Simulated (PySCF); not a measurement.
Gas-phase reaction: Sb(CH₃)₃ = Sb + C₃H₆ (cyclic) + 3 H

Computed with PySCF and rigid-rotor harmonic-oscillator thermochemistry at 1 bar. † marks an energy on the PBE0/def2-TZVP geometry and frequencies; other levels use their own. MP2 freezes the core. Open shells (unrestricted): Sb (multiplicity 4), H (multiplicity 2); the rest are closed-shell singlets. Sb: scalar-relativistic def2 core potential, no spin-orbit coupling. MP2 isn't extrapolated to the basis-set limit.

LDA/def2-TZVP† gives ΔH°(298 K) = 1058 kJ.

**Question.** What do MP2/def2-SVP†, PBE0/def2-TZVP, HF/def2-TZVP† give?

**Answer.** MP2/def2-SVP†: 792 kJ; PBE0/def2-TZVP: 907 kJ; HF/def2-TZVP†: 625 kJ. For scale, ΔH°(298 K) is 1058 kJ at this level, 940 kJ at ωB97M-V/def2-TZVP†, and runs from 625 to 1058 kJ over the 16 levels computed.
